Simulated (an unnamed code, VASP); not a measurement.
# Cross-check of SnTe2 between VASP and the unnamed code, part 2 of 2

Aim: how closely do two programs agree when they are given the same cell, functional and k mesh? The cell is taken from a series of runs on this material, whose earlier steps may have relaxed, scaled, displaced or heated it; both programs get it as it stands.

VASP 6.6.1 and the unnamed code.

So far: The structure; VASP: zone-centre phonons, PBE, pair 1.

### 3. The unnamed code: zone-centre phonons, PBE, pair 1

Level of this step: the unnamed code beside VASP: Kohn-Sham DFT, plane waves, PBE (unnamed code).

The unnamed code runs on its PAW soft_1 files.

The same cell, functional, mesh and smearing now go to the unnamed code, which takes its cutoff from its data sets.

input.yaml

```yaml
crystal:
  lattice:
    - [3.7261387978, 0.0, 0.0]
    - [-1.8630693989, 3.2927865887, 0.0]
    - [0.0, 0.0, 32.41096548]
  atoms:
    - { symbol: Sn, position: [0.3360689703, 0.6721379405, 0.3085375537] }
    - { symbol: Te, position: [0.6652988482, 0.3305976964, 0.3752971765] }
    - { symbol: Te, position: [0.6652988482, 0.3305976964, 0.2417779308] }
  periodic: [true, true, false]
kpoints:
  mp_grid: { grid: [12, 12, 1] }
hamiltonian:
  xc: pbe
  pseudopotentials: { kind: paw, paw: { folder: soft_1 } }
scf:
  occupations: { method: methfessel_paxton, width: 0.2 }
output:
  eigenvalues: true
phonons:
  method: dfpt
```

Run with:

```bash
$ dft run input.yaml --threads 4 --pin off --max-ram 16384MiB --backend cpu --events-out ev --progress --plain --runs-dir out
```

Numbers of over 12 decimals in the logs are rounded to 6 here.

What it wrote:

```text
Warning: crystal.symmetry: narrowed to the stabiliser of the run's FFT grids — unitary ops 4 → 2. A phonons.method: dfpt run fills in the rows of the dynamical matrix that it does not solve by its symmetry operations, which is exact only for operations that map its FFT grids onto themselves: filled in by any other, the frequencies could depend on the order in which like atoms are typed, or, by more than the grids' own error, on where the crystal sits among the grids' points. Excluded: 2 operations. The run can therefore solve more perturbations, solve them on more k-points, or both, and cost more. [rest of the remark cut]
Engine: dft, aarch64-unknown-linux-gnu
Pseudopotentials: kind: paw
Pseudopotential: Sn, paw, valence charge 14, recommended cutoff 420 eV (normal), soft_1/Sn.paw
Pseudopotential: Te, paw, valence charge 16, recommended cutoff 420 eV (normal), soft_1/Te.paw
Functional definition: PBE
  parameter kappa = 0.804
  parameter beta = 0.066725
  exchange = pbe_x(kappa = kappa, mu = beta*pi^2/3)
  correlation = pbe_c(beta = beta)
Crystal: 3 atoms, lattice volume = 397.662 Å³
Basis set: ecut = 420 eV, 7805 PW (Γ), exchange–correlation on 54×54×450 points (8 copies of the dense FFT grid, shifted against one another)
Bands: 28, of which v1, the nominal top of the filled ones, is band 23 counted from 1 (22 counted from 0)
Symmetry: 4 space group operations
k-points: 43 of 144 (irreducible under 2 space group operations, time reversal used)
Non-local potential: Sn, projectors of the file, l = 0: 2, l = 1: 2, l = 2: 2, l = 3: 1
Non-local potential: Te, projectors of the file, l = 0: 2, l = 1: 2, l = 2: 2, l = 3: 1
PAW form: soft (Blöchl's): semilocal exchange-correlation on the pseudo side does not see the compensation charge
PAW one-centre angular grid: Sn, 590 points (default); XC on 64 Gauss nodes
PAW one-centre angular grid: Te, 590 points (default); XC on 64 Gauss nodes
Initial density: superposition of atomic densities (neutral atoms: chi_scale 0, normalization atom)
Initial wavefunctions: pseudopotential atomic-orbital guess
Functional: x = pbe(κ = 0.804, μ = 0.219515), c = pbe(β = 0.066725)
iter 1 solved again at ethr=4.42e-4 eV; its pass at ethr=3.10e-3 eV (dr2=2.04e-1 eV) is discarded
SCF iter   1: F=—  HF=-19984.114783 eV  |F-HF|=—  |Δ(HF+E_count)|=         —  Δρ=5.99e-3  dr2=2.12e-1  ethr=4.42e-4  ⟨swp⟩=2.0  Hψ=10178  notcnv=0
preconditioner: auto → LDOS  [metal: Δε(μ)=0.110 eV  Ē_g=8.105 eV  σ=0.200 eV  W_gap=0.44  n_scr=18 (ndim 8)  ℏωp=7.4 eV  f_vac=0.733  D(μ)=1.61/eV (n_scr^D=8)  β→1.0]
SCF iter   2: F=—  HF=-19984.071139 eV  |F-HF|=—  |Δ(HF+E_count)|=   4.36e-2  S|Δr|=    0.00e0  Δρ=2.39e-3  dr2=3.14e-2  ethr=4.42e-4  ⟨swp⟩=3.7  Hψ=2897  notcnv=0
SCF iter   3: F=—  HF=-19984.067988 eV  |F-HF|=—  |Δ(HF+E_count)|=   3.15e-3  S|Δr|=    0.00e0  Δρ=1.13e-3  dr2=1.29e-2  ethr=6.83e-5  ⟨swp⟩=2.7  Hψ=2570  notcnv=0  defer=4
SCF iter   4: F=—  HF=-19984.065180 eV  |F-HF|=—  |Δ(HF+E_count)|=   2.81e-3  S|Δr|=    0.00e0  Δρ=3.50e-4  dr2=5.62e-4  ethr=2.81e-5  ⟨swp⟩=3.9  Hψ=2562  notcnv=0  defer=4
SCF iter   5: F=—  HF=-19984.064974 eV  |F-HF|=—  |Δ(HF+E_count)|=   2.06e-4  S|Δr|=    0.00e0  Δρ=7.30e-5  dr2=6.26e-5  ethr=1.22e-6  ⟨swp⟩=3.2  Hψ=2718  notcnv=0  defer=4
SCF iter   6: F=—  HF=-19984.064975 eV  |F-HF|=—  |Δ(HF+E_count)|=   1.02e-6  S|Δr|=    0.00e0  Δρ=1.51e-5  dr2=1.31e-6  ethr=1.36e-7  ⟨swp⟩=3.3  Hψ=2123  notcnv=0  defer=4
SCF iter   7: F=—  HF=-19984.064966 eV  |F-HF|=—  |Δ(HF+E_count)|=   9.28e-6  S|Δr|=    0.00e0  Δρ=3.40e-6  dr2=4.39e-8  ethr=2.85e-9  ⟨swp⟩=3.7  Hψ=2858  notcnv=0  defer=4
SCF iter   8: F=—  HF=-19984.064966 eV  |F-HF|=—  |Δ(HF+E_count)|=   1.53e-8  S|Δr|=    0.00e0  Δρ=7.54e-7  dr2=2.17e-9  ethr=9.54e-11  ⟨swp⟩=3.2  Hψ=2499  notcnv=0  defer=4
SCF iter   9: F=—  HF=-19984.064966 eV  |F-HF|=—  |Δ(HF+E_count)|=  9.20e-10  S|Δr|=    0.00e0  Δρ=1.45e-7  dr2=5.38e-11  ethr=4.72e-12  ⟨swp⟩=3.2  Hψ=2273  notcnv=0  defer=4
SCF iter  10: F=—  HF=-19984.064966 eV  |F-HF|=—  |Δ(HF+E_count)|=   1.51e-9  S|Δr|=    0.00e0  Δρ=5.24e-8  dr2=1.05e-11  ethr=1.00e-12  ⟨swp⟩=16.5  Hψ=9529  notcnv=0
SCF iter  11: F=-19984.064966 eV  HF=-19984.064966 eV  |F-HF|=4.37e-11  |Δ(HF+E_count)|=  1.78e-10  S|Δr|=    0.00e0  Δρ=1.24e-8  dr2=5.75e-13  ethr=1.00e-12  ⟨swp⟩=7.9  Hψ=6201  notcnv=0
SCF 1 converged in 11 iterations: F = -19984.064966 eV  dr2 = 5.75e-13
  greatest PAW one-centre occupation: 0.998 electrons in one spin orbital (limit 2), on the Te atom at site 2 (counted from 0), in its partial waves of l = 2
DFPT response loops at Γ: preconditioner auto → none (partly filled bands, converged f_vac=0.737); β = 0.50; Broyden in place of MSR1
SCF converged after 11 iterations
Stability not checked: this state was not tested for a lower state beside it, because cold or Methfessel-Paxton smearing, or corrected tetrahedra, fill the levels in a way that the test cannot read (fill_not_monotonic; see scf.lower_state_search)
Free energy (F): -19984.064966 eV
Harris-Foulkes:  -19984.064966 eV  (|F-HF|=4.37e-11)
Internal energy: -19984.069401 eV  (E = F + TS)
E sigma→0 (E₀):  -19984.066075 eV
Entropy (-TS):   0.004435 eV (1.478 meV/atom)
Fermi energy:    -4.956027 eV
Step filling:    the computed levels leave a gap of 0.0939 eV = 0.5 smearing widths at the electron count; against every level under it full and every level over it empty, smearing changes F+E_penalty+E_count by +3.023 meV and its σ→0 estimate by +1.914 meV
--- Per-component energies (eV) ---
  E_band       = -1248.401434
  E_kinetic    = 509.539217
  E_local      = -96975.893451  (includes V_loc(G=0)·N_el)
  E_nonlocal   = 275.105382
  E_hartree    = 48167.741430
  E_xc         = -369.810242
  E_vxc        = -282.540892  (∫ρ·V_xc dr)
  E_paw        = -13708.775156  (= ΣΔE_a)
  E_vpaw       = -1110.095055  (= ΣTr[D̂ρ^β])
  E_aug_tail   = 0.000468  (compensation charges beyond the density's cutoff)
  E_ewald      = 42118.022950
  E_smearing   = 0.004435  (= −TS)
  E_closure    = -0.000000  (closes the sum)
  Σ components = -19984.064966   (vs F -19984.064966, Δ=0.00e0)
--- Band table (eV; the first three rows and the last of 43) ---
  k-point 0: bands = [... 19 lower, -4.4262, -4.2995, -4.0993, -3.8150, -3.6676, -1.0089 (-1.0092°), -0.7355 (-0.7355°), -0.5908, ... 1 higher]
  k-point 1: bands = [... 19 lower, -5.2733, -4.4227, -4.2777, -3.9719, -3.7709, -1.1977 (-1.1977°), -0.7791 (-0.7796°), -0.5028, ... 1 higher]
  k-point 2: bands = [... 19 lower, -6.5116, -5.6010, -4.6886, -4.0302, -3.9302, -2.0243, -0.4447 (-0.4453°), -0.4081, ... 1 higher]
  k-point 42: bands = [... 19 lower, -8.2143, -8.1293, -6.7018, -5.9185, -5.2239, -3.3605, -1.2206, -1.0409, ... 1 higher]
  ° read free of the cell's end (the report's vacuum.weakly_bound_levels)
--- Phonons (Γ-DFPT): 9 representative perturbations + reference, on 43 of 144 k-points (Σ response iterations 34) ---
  ASR residual: 3.290e-4 → 0.000e0 eV/Å²; symmetrization residual: 8.534e-5 eV/Å²
  The last average, over the group as it would stand without the narrowing to the FFT grids, took up to 1.764e-5 eV/Å² of the zone centre's force constants
  ASR residual per site (eV/Å²): 3.29e-4 6.21e-5 6.79e-5
  Γ frequencies (cm⁻¹): 0.00 0.00 0.00 54.13 55.40 85.63 86.34 105.77 110.72
  non-analytic LO–TO correction: not included (Born effective charges unavailable; polar crystals: no LO–TO splitting at Γ)
```

Elapsed: 2.4 min, on 4 threads of Arm Neoverse V1, shared host; peak memory 1.9 GiB.

In the SCF lines HF is the Harris–Foulkes energy and dr2 the Hartree energy of the density residual, in eV; the loop may stop once dr2 is under the threshold and the program's other checks hold. Hψ counts applications of the Hamiltonian.

### 4. Comparison

Known differences besides the potentials themselves: the unnamed code cuts the interaction across the vacuum, VASP repeats the sheet without a dipole correction; the data sets hold 46 valence electrons in the unnamed code (on its PAW soft_1 files) and 26 in VASP; the cutoff is 420 eV in the unnamed code and 500 eV in VASP. Total energies have different zeros and are not compared.

Compared:

| quantity | unnamed code | VASP | difference |
| --- | --- | --- | --- |
| optical mode 1 (cm⁻¹) | 54.1 | 54.2 | -0.18 % |
| optical mode 2 (cm⁻¹) | 55.4 | 55.5 | -0.26 % |
| optical mode 3 (cm⁻¹) | 85.6 | 85.2 | +0.53 % |
| optical mode 4 (cm⁻¹) | 86.3 | 86.2 | +0.13 % |
| optical mode 5 (cm⁻¹) | 105.8 | 106.3 | -0.45 % |
| optical mode 6 (cm⁻¹) | 110.7 | 111.4 | -0.61 % |

Modes are paired by rising frequency, not by their patterns, so a pair may set unlike modes beside each other; they are those without the splitting of longitudinal modes. Where the cell holds vacuum, a pressure given here is an average over it and none of the material.

### 5. The unnamed code: zone-centre phonons, PBE, pair 2

Second derivatives magnify differences that forces hide, and they need a tight electronic threshold.

The cell is taken from a series of runs on this material, whose earlier steps may have relaxed, scaled, displaced or heated it; both programs get it as it stands.

input.yaml, the sections that differ from step 3:

```yaml
crystal:
  lattice:
    - [3.8021824467, 0.0, 0.0]
    - [-1.9010912234, 3.2269308569, 0.0]
    - [0.0, 0.0, 32.41096548]
  atoms:
    - { symbol: Sn, position: [0.3306237503, 0.6612475006, 0.3085375537] }
    - { symbol: Te, position: [0.6680214581, 0.3360429163, 0.3752942509] }
    - { symbol: Te, position: [0.6680214581, 0.3360429163, 0.2417808565] }
  periodic: [true, true, false]
# kpoints, hamiltonian, scf, output, phonons: as in step 3
```

What it wrote:

```text
[...]
Crystal: 3 atoms, lattice volume = 397.662 Å³
Basis set: ecut = 420 eV, 7817 PW (Γ), exchange–correlation on 54×54×450 points (8 copies of the dense FFT grid, shifted against one another)
Bands: 28, of which v1, the nominal top of the filled ones, is band 23 counted from 1 (22 counted from 0)
Symmetry: 4 space group operations
[...]
k-point 42: bands = [... 19 lower, -8.2121, -8.0662, -6.7223, -5.9596, -5.1979, -3.3331, -1.1949, -0.9997, ... 1 higher]
  ° read free of the cell's end (the report's vacuum.weakly_bound_levels)
[...]
ASR residual: 2.841e-4 → 0.000e0 eV/Å²; symmetrization residual: 7.627e-5 eV/Å²
[...]
ASR residual per site (eV/Å²): 2.84e-4 9.44e-5 8.94e-5
  Γ frequencies (cm⁻¹): 0.00 0.00 0.00 54.18 55.72 85.56 86.70 106.10 110.30
[...]
[key lines of the parts left out:]
SCF converged after 10 iterations
Free energy (F): -19984.065179 eV
Fermi energy:    -4.952535 eV
```

Run time: 2.4 min. Hardware: 4 threads of Arm Neoverse V1, shared host; peak memory 1.9 GiB.

### 6. VASP: zone-centre phonons, PBE, pair 2

The same cell, functional, mesh and smearing now go to VASP, with its own data sets.

INCAR

```
SYSTEM = SnTe2
PREC = Accurate
ENCUT = 500
EDIFF = 1E-08
NELM = 120
ISMEAR = 1
SIGMA = 0.2
LREAL = .FALSE.
ALGO = Normal
GGA = PE
NBANDS = 19
LORBIT = 11
LWAVE = .FALSE.
LCHARG = .FALSE.
ISIF = 2
IBRION = 8
LASPH = .TRUE.
GGA_COMPAT = .FALSE.
NELMDL = -8
KPAR = 2
```

POSCAR

```
SnTe2
1.0
    3.8021824467      0.0000000000      0.0000000000
   -1.9010912234      3.2269308569      0.0000000000
    0.0000000000      0.0000000000     32.4109654800
Sn Te
1 2
Direct
    0.3306237503      0.6612475006      0.3085375537
    0.6680214582      0.3360429163      0.3752942509
    0.6680214582      0.3360429163      0.2417808565
```

KPOINTS

```
Automatic mesh
0
Gamma
12 12 1
0 0 0
```

PAW data sets: Sn_d and Te (PBE family, release 64).

Run with:

```bash
$ mpirun -np 2 vasp_std
```

What it wrote:

```text
[... set-up lines as in an earlier step ...]
 entering main loop
       N       E                     dE             d eps       ncg     rms          rms(c)
DAV:   1     0.156805859320E+03    0.15681E+03   -0.99184E+03  1962   0.972E+02
DAV:   2     0.489502742761E+01   -0.15191E+03   -0.14754E+03  2225   0.205E+02
DAV:   3    -0.932114885501E+01   -0.14216E+02   -0.14138E+02  2038   0.760E+01
DAV:   4    -0.983614174487E+01   -0.51499E+00   -0.51320E+00  2423   0.160E+01
[...]
DAV:  27    -0.979592494893E+01   -0.10093E-07    0.12969E-09  1475   0.360E-05    0.503E-05
DAV:  28    -0.979592498097E+01   -0.32041E-07    0.12196E-09  1219   0.447E-05    0.134E-05
DAV:  29    -0.979592498718E+01   -0.62182E-08    0.12905E-09  1343   0.319E-05
   1 F= -.97959250E+01 E0= -.97975137E+01  d E =0.476615E-02
 Linear response reoptimize wavefunctions to high precision
DAV:   1    -0.979592499119E+01   -0.40104E-08    0.13097E-09  1287   0.179E-05
DAV:   2    -0.979592499122E+01   -0.21828E-10    0.13202E-09  1192   0.751E-06
[...]
RMM:  11    -0.392638270920E-01    0.14647E-07    0.61024E-08  3589   0.206E-05    0.374E-06
RMM:  12    -0.392638163875E-01    0.10704E-07   -0.83347E-09  3326   0.966E-06    0.168E-06
RMM:  13    -0.392638155325E-01    0.85502E-09   -0.11683E-08  3221   0.629E-06    0.133E-06
 first order change of Fermi-energy  -0.87978E-02
 force on displaced ion       2 direction 2 :   0.000  -1.243  -0.039
 Linear response progress:
  Degree of freedom:   6/  6
       N       E                     dE             d eps       ncg     rms          rms(c)
RMM:   1    -0.794608582012E-01   -0.79461E-01    0.63158E-02  3575   0.999E-01
RMM:   2    -0.791410396763E-01    0.31982E-03   -0.31473E-03  3111   0.260E-01    0.849E-02
RMM:   3    -0.791404746091E-01    0.56507E-06   -0.19621E-04  3192   0.770E-02    0.505E-02
RMM:   4    -0.791874701684E-01   -0.46996E-04   -0.60675E-05  3073   0.372E-02    0.329E-02
[...]
RMM:  15    -0.791238171225E-01   -0.22623E-07    0.15077E-08  3535   0.242E-05    0.645E-06
RMM:  16    -0.791238336931E-01   -0.16571E-07   -0.56788E-09  2971   0.327E-05    0.302E-06
RMM:  17    -0.791238314566E-01    0.22365E-08   -0.41868E-09  3123   0.845E-06    0.268E-06
 first order change of Fermi-energy   0.57097E+00
 force on displaced ion       2 direction 3 :   0.000  -0.037  -3.573
 Linear response finished
```

Parts of OUTCAR (step 6):

```text
  Total        0.5578837      0.3384944      0.0090139     -0.0000000      0.0000000      0.0000000
  in kB        2.2477070      1.3637899      0.0363169     -0.0000000      0.0000000      0.0000000
  external PRESSURE =       1.2159379 kB  Pullay stress =       0.0000000 kB

 POSITION                                       TOTAL-FORCE (eV/Angst)
 -----------------------------------------------------------------------------------
     -0.00000      2.13380     10.00000        -0.000000      0.000172      0.000000
      1.90109      1.08439     12.16365         0.000000     -0.000086      0.005226
      1.90109      1.08439      7.83635         0.000000     -0.000086     -0.005226
 -----------------------------------------------------------------------------------
    total drift:                               -0.000000     -0.000056      0.000093

[... 1 part as in an earlier step ...]

[... 1 further part left out ...]
```

### 7. Differences

What differs besides the data sets and the points named for the pairs above, as far as they apply: the data sets hold 46 valence electrons in the unnamed code (on its PAW soft_1 files) and 26 in VASP. Total energies have different zeros and are not compared.

Compared:

| quantity | unnamed code | VASP | difference |
| --- | --- | --- | --- |
| optical mode 1 (cm⁻¹) | 54.2 | 54.3 | -0.29 % |
| optical mode 2 (cm⁻¹) | 55.7 | 55.9 | -0.37 % |
| optical mode 3 (cm⁻¹) | 85.6 | 85.5 | +0.08 % |
| optical mode 4 (cm⁻¹) | 86.7 | 87.6 | -1.08 % |
| optical mode 5 (cm⁻¹) | 106.1 | 106.6 | -0.44 % |
| optical mode 6 (cm⁻¹) | 110.3 | 111.3 | -0.87 % |

Modes are paired by rising frequency, not by their patterns, so a pair may set unlike modes beside each other; they are those without the splitting of longitudinal modes. Where the cell holds vacuum, a pressure given here is an average over it and none of the material.

### 8. Results

| Item | Value |
| --- | --- |
| r.m.s. difference of the optical zone-centre modes, each program's sorted by frequency (zone-centre phonons, PBE, pair 1) | 0.40 cm⁻¹ |
| difference in optical mode 6 (zone-centre phonons, PBE, pair 1) | -0.6 % |
| r.m.s. difference of the optical zone-centre modes, each program's sorted by frequency (zone-centre phonons, PBE, pair 2) | 0.60 cm⁻¹ |
| difference in optical mode 4 (zone-centre phonons, PBE, pair 2) | -1.1 % |

**Reading.** The r.m.s. difference of the optical zone-centre modes, each program's sorted by frequency is 0.40 cm⁻¹ (zone-centre phonons, PBE, pair 1). The data sets hold unlike numbers of valence electrons (46 in the unnamed code and 26 in VASP), so part of the differences may come from the potentials. Among the rows given in per cent, the largest difference of the zone-centre phonons, PBE, pair 1 pair is in optical mode 6, -0.6 %. Among the rows given in per cent, the largest difference of the zone-centre phonons, PBE, pair 2 pair is in optical mode 4, -1.1 %. How closely two codes agree says nothing of how well the functional describes the real material.

[Lines on the potential files, build, host, timing and source positions are cut from VASP's logs without a mark.]

[Logs are printed without paths, hosts, clocks, repeated set-up lines and the standing remarks that a program may print on its own settings, such as how far it seeks lower states.]

[Hosts, paths, dates, database ids (printed as entryN), source tags and the programs' standing remarks are cut or masked in the printed files.]

[VASP runs that did not converge can be left out without a line of their own.]
